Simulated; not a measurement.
Caution, from a PySCF single point (B3LYP-D3(BJ)/def2-TZVPD) at this geometry: the highest occupied level lies above zero, so the state may not be bound. Another site gives an ion 0.60 eV lower (`C=[C-]C=O`) at the level frozen-core CCSD(T)/aug-cc-pVTZ // B3LYP-D3(BJ)/def2-TZVPD (unnamed code).

Species: C$_{3}$H$_{3}$O, SMILES `C=C[C-]=O` (not the most acidic site; C–C–C–O torsion 72°) (charge -1, multiplicity 1).

Task: Give a relaxed geometry from B3LYP-D3(BJ)/def2-TZVPD (unnamed code).

Result: Several could match; the one computed here: the end point of this relaxation, one of several conformers (outside a Z-matrix the atoms follow the SMILES, hydrogens last).
Cartesian coordinates (Å) in one orientation:
```xyz
7

C     -0.982    -0.258    -0.537
C      0.143     0.489    -0.681
C      1.501     0.101    -0.250
O      2.190    -0.756    -0.803
H     -1.978     0.176    -0.542
H     -0.915    -1.311    -0.283
H      0.043     1.559    -0.873
```
